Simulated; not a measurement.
Output of an unnamed-code run (abridged):

```
WARN basis.ecutwfc = 420 eV, the default
WARN dft: RAYON_NUM_THREADS=1 ignored (pool sized by the plan → 1); use --threads N
Pseudopotentials: kind: paw
Pseudopotential: Bi, paw, valence charge 15
Pseudopotential: V, paw, valence charge 13
Crystal: 2 atoms, lattice volume = 71.934 Å³
Basis set: ecut = 420 eV, 1411 PW (Γ), exchange–correlation on 64×64×64 points (8 copies of the dense FFT grid, shifted against one another)
Bands: 19, of which v1, the nominal top of the filled ones, is band 14 counted from 1 (13 counted from 0)
Symmetry: 24 space group operations
Space group: F-43m (ITA 216), of the structure as read, at distance tolerance 4.2e-5 Å
Magnetic group: BNS 216.74 (UNI 1576), of the structure as read, at distance tolerance 4.2e-5 Å
k-points: 56 of 1331 (time reversal used)
PAW frozen core: Bi, regenerated for the run's functional, and the local potential with it
PAW frozen core: V, regenerated for the run's functional, and the local potential with it
Initial density: superposition of atomic densities (chi_scale 0.1, normalization cell)
Starting moments: Σ|m| = 2 μB on 1 of 2 sites
Initial wavefunctions: pseudopotential atomic-orbital guess
Eigensolver: davidson
Functional: x = pbesol(κ = 0.804, μ = 0.12345679012345678), c = pbesol(β = 0.046)
iter 1 solved again at ethr=1.26e-3 eV; its pass at ethr=3.10e-3 eV (dr2=3.54e-1 eV) is discarded
SCF iter   1: F=—  HF=-15124.801255 eV  |F-HF|=—  |Δ(HF+E_count)|=         —  Δρ=1.63e-2 (↑1.56e-2 ↓1.63e-2)  dr2=3.55e-1  dr2_m=8.71e-2  M=2.000 μB ∫|m|=2.445 μB  β_m=0.30  ethr=1.26e-3  ⟨swp⟩=1.0  Hψ=11846  notcnv=0
Mixer restart at iter 1: flushing history
all-band conjugate gradients solve this SCF's bands
preconditioner: auto → Kerker (q_TF=auto, 2.331 Å⁻¹)
spin=Collinear: Kerker preconditioning applied to the charge; magnetization (m = ρ↑ − ρ↓) channel mixes plain (no charge-response kernel on spin).
SCF iter   2: F=—  HF=-15124.826753 eV  |F-HF|=—  |Δ(HF+E_count)|=   2.55e-2  Δρ=1.50e-2 (↑1.50e-2 ↓1.17e-2)  dr2=2.42e-1  dr2_m=6.85e-2  M=2.000 μB ∫|m|=2.526 μB  β_m=0.65  ethr=1.26e-3  ⟨swp⟩=1.8  Hψ=2446  notcnv=0
SCF iter   3: F=—  HF=-15125.004007 eV  |F-HF|=—  |Δ(HF+E_count)|=         —  Δρ=7.23e-3 (↑7.23e-3 ↓4.19e-3)  dr2=1.04e-1  dr2_m=1.02e-2  M=2.000 μB ∫|m|=2.674 μB  β_m=0.65  ethr=8.64e-4  ⟨swp⟩=2.4  Hψ=3539  notcnv=0
Mixer restart at iter 3: flushing history
SCF iter   4: F=—  HF=-15125.022867 eV  |F-HF|=—  |Δ(HF+E_count)|=   1.89e-2  Δρ=3.56e-3 (↑3.56e-3 ↓2.53e-3)  dr2=4.48e-2  dr2_m=1.62e-3  M=2.000 μB ∫|m|=2.700 μB  β_m=0.82  ethr=3.72e-4  ⟨swp⟩=2.0  Hψ=3068  notcnv=0
SCF iter   5: F=—  HF=-15125.014799 eV  |F-HF|=—  |Δ(HF+E_count)|=   8.07e-3  Δρ=1.43e-3 (↑1.43e-3 ↓7.70e-4)  dr2=5.18e-3  dr2_m=2.64e-4  M=2.000 μB ∫|m|=2.716 μB  β_m=0.91  ethr=1.60e-4  ⟨swp⟩=2.0  Hψ=3237  notcnv=0
SCF iter   6: F=—  HF=-15125.017076 eV  |F-HF|=—  |Δ(HF+E_count)|=   2.28e-3  Δρ=4.10e-4 (↑4.10e-4 ↓3.42e-4)  dr2=8.07e-4  dr2_m=1.59e-5  M=2.000 μB ∫|m|=2.706 μB  β_m=0.96  ethr=1.85e-5  ⟨swp⟩=2.0  Hψ=3136  notcnv=0
SCF iter   7: F=—  HF=-15125.017414 eV  |F-HF|=—  |Δ(HF+E_count)|=   3.38e-4  Δρ=2.55e-4 (↑2.55e-4 ↓1.40e-4)  dr2=1.40e-4  dr2_m=3.85e-6  M=2.000 μB ∫|m|=2.709 μB  β_m=0.98  ethr=2.88e-6  ⟨swp⟩=2.0  Hψ=2547  notcnv=0
SCF iter   8: F=—  HF=-15125.017478 eV  |F-HF|=—  |Δ(HF+E_count)|=   6.43e-5  Δρ=3.44e-4 (↑3.44e-4 ↓9.16e-5)  dr2=1.29e-4  dr2_m=1.20e-5  M=2.000 μB ∫|m|=2.707 μB  β_m=0.80  ethr=5.01e-7  ⟨swp⟩=2.0  Hψ=3734  notcnv=0
SCF iter   9: F=—  HF=-15125.017487 eV  |F-HF|=—  |Δ(HF+E_count)|=   8.93e-6  Δρ=8.56e-5 (↑8.56e-5 ↓2.94e-5)  dr2=8.92e-6  dr2_m=7.45e-7  M=2.000 μB ∫|m|=2.708 μB  β_m=0.90  ethr=4.60e-7  ⟨swp⟩=2.0  Hψ=2602  notcnv=0  defer=3
SCF iter  10: F=—  HF=-15125.017492 eV  |F-HF|=—  |Δ(HF+E_count)|=   4.68e-6  Δρ=2.23e-5 (↑2.23e-5 ↓9.14e-6)  dr2=7.01e-7  dr2_m=5.19e-8  M=2.000 μB ∫|m|=2.708 μB  β_m=0.95  ethr=3.19e-8  ⟨swp⟩=2.0  Hψ=2622  notcnv=0  defer=3
SCF iter  11: F=—  HF=-15125.017492 eV  |F-HF|=—  |Δ(HF+E_count)|=   4.40e-7  Δρ=5.01e-6 (↑5.01e-6 ↓2.72e-6)  dr2=6.96e-8  dr2_m=2.76e-9  M=2.000 μB ∫|m|=2.708 μB  β_m=0.97  ethr=2.50e-9  ⟨swp⟩=2.2  Hψ=3503  notcnv=0  defer=3
SCF iter  12: F=-15125.017492 eV  HF=-15125.017492 eV  |F-HF|=6.54e-8  |Δ(HF+E_count)|=   4.52e-8  Δρ=6.16e-6 (↑6.16e-6 ↓2.31e-6)  dr2=8.36e-8  dr2_m=2.71e-9  M=2.000 μB ∫|m|=2.708 μB  ethr=2.49e-10  ⟨swp⟩=2.6  Hψ=6599  notcnv=0
SCF 1 converged in 12 iterations: F = -15125.017492 eV  dr2 = 8.36e-8
SCF converged after 12 iterations
Magnetization: 2.0000 μB (15.0000 up, 13.0000 down)
Absolute magnetization: 2.7149 μB (∫|ρ↑−ρ↓|, with the PAW one-centre terms)
Spin contamination: 0.1555 ħ² per cell (⟨S²⟩ above its minimum at these occupations)
Per-site moments (μB) at R_I (Å): [(-0.18579815540693229, 1.1792053803068245), (2.155015383308059, 1.1792053803068245)]
Free energy (F): -15125.017492 eV
Harris-Foulkes:  -15125.017492 eV  (|F-HF|=6.54e-8)
Internal energy: -15124.995325 eV  (E = F + TS)
E sigma→0 (E₀):  -15125.006409 eV
Entropy (-TS):   -0.022167 eV (-11.083 meV/atom)
Fermi energy:    6.096788 eV
--- Per-component energies (eV) ---
  E_band       = -424.318989
  E_kinetic    = 633.251964
  E_local      = -3402.858748  (includes V_loc(G=0)·N_el)
  E_nonlocal   = 522.059590
  E_hartree    = 1307.347898
  E_xc         = -273.807278
  E_vxc        = -301.350498  (∫ρ·V_xc dr)
  E_paw        = -11600.084145  (= ΣΔE_a)
  E_vpaw       = -490.129077  (= ΣTr[D̂ρ^β])
  E_aug_tail   = -0.000188  (compensation charges beyond the density's cutoff)
  E_ewald      = -2311.143849
  E_core_change = 0.239431  (= ΣΔE_core)
  E_smearing   = -0.022167  (= −TS)
  E_closure    = 0.000000  (closes the sum)
  Σ components = -15125.017492   (vs F -15125.017492, Δ=0.00e0)
--- Forces (eV/Å), atoms counted from 1 ---
  atom   1  Bi    -0.00000000     0.00000000     0.00000000
  atom   2  V      0.00000000    -0.00000000     0.00000000
  max |Σ_I F_I| component: 5.55e-17 eV/Å
--- Stress (GPa, compression-positive) ---
       -5.811356       0.000000      -0.000000
       -0.000000      -5.811356       0.000000
       -0.000000       0.000000      -5.811356
  P = ⅓ Tr σ = -5.8114 GPa (-58.114 kbar)
  The stress holds the Pulay correction. Without it, at fixed plane waves, as pw.x and ABINIT print it: P = -5.8301 GPa
--- Band table (eV; the first three rows and the last of 112) ---
  k-point 0 ↑: bands = ["-58.4159", "-32.3877", "-32.3877", "-32.3877", "-15.3770", "-15.3770", "-15.3770", "-15.3512", "-15.3512", "-4.1258", "4.7757", "4.7757", "4.7757", "5.8548", "5.8548", "8.1415", "9.5709", "9.5709", "9.5709"]
  k-point 1 ↑: bands = ["-58.4159", "-32.3877", "-32.3877", "-32.3877", "-15.3771", "-15.3768", "-15.3768", "-15.3511", "-15.3511", "-4.0864", "4.6397", "4.7896", "4.7896", "5.8504", "5.8504", "7.9840", "9.4261", "9.4261", "9.5297"]
  k-point 2 ↑: bands = ["-58.4159", "-32.3880", "-32.3877", "-32.3877", "-15.3776", "-15.3762", "-15.3762", "-15.3508", "-15.3508", "-3.9768", "4.2985", "4.8235", "4.8235", "5.8473", "5.8473", "7.5121", "9.0983", "9.0983", "9.5448"]
  k-point 55 ↓: bands = ["-56.2958", "-30.2854", "-30.2849", "-30.2845", "-15.4310", "-15.4289", "-15.4239", "-15.4074", "-15.4042", "-3.5680", "4.1136", "4.4169", "5.3092", "7.1616", "7.7355", "8.0723", "8.1850", "8.7566", "12.1242"]
```

The structure:

```
CELL_PARAMETERS angstrom
      0.00000     3.30092     3.30092
      3.30092     0.00000     3.30092
      3.30092     3.30092     0.00000
ATOMIC_POSITIONS crystal
  Bi 0.25000 0.25000 0.25000
  V  0.00000 0.00000 0.00000
```
Moments meant for the start (each program seeds them in its own way; μB, in the order of the atoms Bi V): 0.0 2.0.

Question: Write an input that gives this output.

Answer: Other spellings and defaults could give the same log, and not every line can be read from it. The input that was run (DFT, PBEsol, plane waves, default PAW files made with PBE):

Input for the unnamed code:
```yaml
crystal:
  lattice:
    - [0.00000000, 3.30091900, 3.30091900]
    - [3.30091900, 0.00000000, 3.30091900]
    - [3.30091900, 3.30091900, 0.00000000]
  atoms:
    - { symbol: Bi, position_ang: [1.65045950, 1.65045950, 1.65045950] }
    - { symbol: V, position_ang: [0.00000000, 0.00000000, 0.00000000], spin: 2.0 }
kpoints:
  mp_grid: { grid: [11, 11, 11] }
hamiltonian:
  xc: pbesol
  pseudopotentials: { kind: paw }
magnetization:
  spin_polarized: true
scf:
  occupations: { method: fermi_dirac, width: 0.05 }
output:
  forces: true
  eigenvalues: true
  stress: true
```

The starting cell was generated: these elements placed on a structure prototype, without a prior relaxation; it need not be a known phase or ordering of this composition. Its lattice was rescaled by a random factor within 2.5 % of one. Spin-orbit coupling is off. With one magnetic atom in the cell only a parallel order is possible. With a pressure of about -6 GPa the cell is away from its equilibrium volume at this level. The unnamed code's pressure includes its estimate of the finite-basis (Pulay) stress.

The unnamed code is a first-principles code.
